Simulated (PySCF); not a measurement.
Gas-phase reaction: 3 Zn + 2 H + C3H7 (i-propyl) = 3 ZnCH3

Computed with PySCF and rigid-rotor harmonic-oscillator thermochemistry at 1 bar. † marks an energy on the PBE0/def2-TZVP geometry and frequencies; other levels use their own. 6-31G* has spherical d functions here. Open shells (unrestricted): H (multiplicity 2), C3H7 (i-propyl) (multiplicity 2), ZnCH3 (multiplicity 2); the rest are closed-shell singlets. B3LYP is the form with VWN-RPA correlation. Zn: all electrons, no relativistic terms. ZnCH3: computed as isolated molecules; such fragments, hydroxides, amides, oligomers or adducts are transient or little studied in the gas. The harmonic model lacks anharmonicity and excited electronic states, which grow with temperature; levels with a mode under 35 cm⁻¹ are left out. Internal rotation in C3H7 (i-propyl) is treated as a harmonic vibration of one conformer, which makes the entropy rough.

```csv
level,"ΔE electronic, kJ","ΔH°(298 K), kJ","ΔS°(298 K), J/K","ΔG°(2000 K), kJ"
B3LYP/6-31G*,-450,-423,-245,122
B3LYP/def2-TZVP†,-282,-256,-243,280
M06-2X/def2-TZVP†,-321,-295,-243,241
PBE/def2-SVP,-325,-300,-241,232
PBE/def2-TZVP†,-301,-276,-243,261
```
ΔH° is lowest at B3LYP/6-31G* and highest at B3LYP/def2-TZVP†. No reference value is set beside these.
